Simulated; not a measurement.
**Ba2HN (R-3m): how ε∞ follows the gap**

The empty bands of Ba2HN (R-3m) are shifted up rigidly by Δ, and ε∞ along x is computed for each shift. x, y and z are the Cartesian axes of the input cell.

The structure is trigonal, space group R-3m (No. 166). Conventional cell: a = 4.026 Å, b = 4.026 Å, c = 20.493 Å, α = 90.00°, β = 90.00°, γ = 120.00°. Ba on site c has 3 N at 2.77 Å and 3 H at 3.01 Å as nearest neighbours. N on site b has 6 Ba at 2.77 Å as nearest neighbours. Around H on site a lie 6 Ba at 3.01 Å.

Method: PBEsol, independent particles, k-mesh 8×8×8 with interpolation inside its cells, Gaussian parameter 0.1 eV.

Launch of the response step: `dft run input.yaml --threads 4 --pin off --max-ram 8192MiB --backend cpu --events-out ev --progress --plain --runs-dir out`. The series took 13.2 min in all, on 4 threads of Intel(R) Xeon(R) Processor @ 2.50GHz (Skylake/Cascade Lake), with other jobs on the host.

```
Δ (eV)  ε∞ along x
  0.00       7.558
  0.40       6.908
  0.80       6.401
  1.20       5.988
  1.60       5.644
  2.00           ?
```

With one effective transition at E₀ and fixed dipole strength, ε∞ − 1 = A/(E₀ + Δ), so 1/(ε∞ − 1) is linear in Δ.

Working, on the rows shown:

| x = Δ (eV) | y = 1/(ε∞ − 1) |
| --- | --- |
| 0 | 0.152486 |
| 0.4 | 0.169262 |
| 0.8 | 0.185151 |
| 1.2 | 0.200481 |
| 1.6 | 0.215332 |

Means: x̄ = 0.8, ȳ = 0.18454. Σ(x − x̄)(y − ȳ) = 0.06276, Σ(x − x̄)² = 1.6. Slope = 0.06276 / 1.6 = 0.03923; intercept = ȳ − slope · x̄ = 0.15316. Turned back into ε∞ along x, the line misses the rows shown by at most 0.029.

Predict the last column of the withheld row from the fit.

At x = 2 the line gives y = 0.23162, that is 5.317. The run gave 5.352, so the extrapolation is off by 0.035, 1.6 % of the range in the table.

Refitted with all rows, the slope is 0.03857 and the intercept 0.15351. These give E₀ = intercept/slope = 4.0 eV, far above the least direct gap of 1.32 eV: most of the screening comes from transitions well over the edge. Over the first step ε∞ falls by 21 % per eV. Excitons are left out and so are local fields; PBEsol gaps are as a rule too small. Spin-orbit coupling is left out.

[Logs are printed without paths, hosts, clocks, repeated set-up lines and the standing remarks that a program may print on its own settings, such as how far it seeks lower states.]
